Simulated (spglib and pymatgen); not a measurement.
Space group P6₃/m (No. 176); a = b = 12.7477 Å, c = 4.3382 Å, α = β = 90.00°, γ = 120.00°

```
atom  site  symmetry       x       y       z
----  ----  --------  ------  ------  ------
Sn      6h       m..  0.3150  0.4104  0.2500
Br      6h       m..  0.2437  0.0040  0.2500
Br      6h       m..  0.6140  0.1336  0.2500
```

### Question
Generate every atomic position in the conventional cell.

### Answer
18 atoms, in fractional coordinates:

```tsv
atom	x	y	z
Sn	0.0954	0.6850	0.2500
Sn	0.3150	0.4104	0.2500
Sn	0.4104	0.0954	0.7500
Sn	0.5896	0.9046	0.2500
Sn	0.6850	0.5896	0.7500
Sn	0.9046	0.3150	0.7500
Br	0.0040	0.7603	0.7500
Br	0.2397	0.2437	0.7500
Br	0.2437	0.0040	0.2500
Br	0.7563	0.9960	0.7500
Br	0.7603	0.7563	0.2500
Br	0.9960	0.2397	0.2500
Br	0.1336	0.5196	0.7500
Br	0.3860	0.8664	0.7500
Br	0.4804	0.6140	0.7500
Br	0.5196	0.3860	0.2500
Br	0.6140	0.1336	0.2500
Br	0.8664	0.4804	0.2500
```

Coordinates from mp-1105170 of the Materials Project (computed, not measured). By spglib and pymatgen, symprec 0.01 Å.
